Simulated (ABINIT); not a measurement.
ABINIT 10.0.3, DFT, PBE, plane waves, JTH v2.0 PBE PAW: Ag3SI (from the phase in space group 221, mp-558189) (SAg3I), 5 atoms. Basis and mesh were picked for this test and aren't claimed converged.

| Quantity | Value |
|---|---|
| cell | 5.01, 5.01, 5.01 Å; 90, 90, 90° |
| task | scf |
| ecut | 15 Ha |
| pawecutdg | 30 Ha |
| nband | 32 |
| k mesh (ngkpt) | 4×4×4 |
| shiftk | 0×0×0 |
| nstep | 100 |
| tolvrs | 1e-09 |
| occopt | 7 |
| tsmear | 0.002 Ha |
| prtwf | 0 |
| prtden | 0 |
| paral_kgb | 1 |
| ranks over k-points and spins (np_spkpt) | 2 |
| ranks over bands (npband) | 1 |
| ranks over FFT planes (npfft) | 1 |
| bands a rank in one block (bandpp) | 32 |
| wfoptalg | 114 |
| nline | 4 (default) |
| kptopt | 1 (default) |
| k-points after symmetry | 10 |
| bands | 32 |
| symmetry operations | 48 |

Settings of this run: diemac = 12, iscf = 17, diemix = 0.2, npulayit = 7, iprcel = 0, dielng = 1.07748; 2 ranks.

```
iteration  deltaE (Ha)     residm      nres2
---------  -----------  ---------  ---------
1           -1.367E+02  4.121E-04  2.337E+00
2            1.510E-02  6.005E-06  9.806E-01
3            9.807E-03  9.859E-06  1.893E-01
4            1.336E-03  1.208E-04  1.912E-02
5            5.537E-06  4.067E-06  5.659E-03
6            2.420E-05  9.049E-06  1.241E-03
7            4.126E-06  5.787E-07  3.574E-05
8           -2.190E-07  1.078E-06  2.878E-05
9            4.272E-08  5.109E-08  2.880E-06
10          -8.419E-08  5.632E-08  1.020E-06
11          -5.829E-08  2.879E-09  6.542E-07
12          -3.739E-08  6.508E-09  4.108E-07
13          -2.408E-08  2.905E-10  2.635E-07
14          -1.572E-08  4.841E-10  1.678E-07
15          -1.006E-08  7.257E-11  1.074E-07
16          -6.614E-09  8.327E-11  6.856E-08
17          -4.181E-09  2.001E-11  4.394E-08
18          -2.727E-09  8.242E-12  2.821E-08
19          -1.759E-09  4.855E-12  1.813E-08
20          -1.203E-09  3.277E-12  1.155E-08
21          -7.792E-10  3.451E-12  7.411E-09
22          -5.205E-10  3.824E-12  4.702E-09
23          -3.200E-10  1.466E-12  3.013E-09
24          -2.152E-10  3.746E-12  1.931E-09
25          -1.308E-10  2.164E-12  1.235E-09
26          -8.970E-11  1.301E-12  7.925E-10
```

It converged after 26 SCF iterations.

Q: The cycle is slow. Which setting should be changed?

A: One answer among several that fit: diemix = 1 (9 SCF iterations) or diemix = 0.7 (default) (10 SCF iterations) or diemix = 0.4 (12 SCF iterations), all else kept. The first change moves the result by: energy under 0.001 meV/atom, pressure under 0.001 GPa. Counts are of single runs.
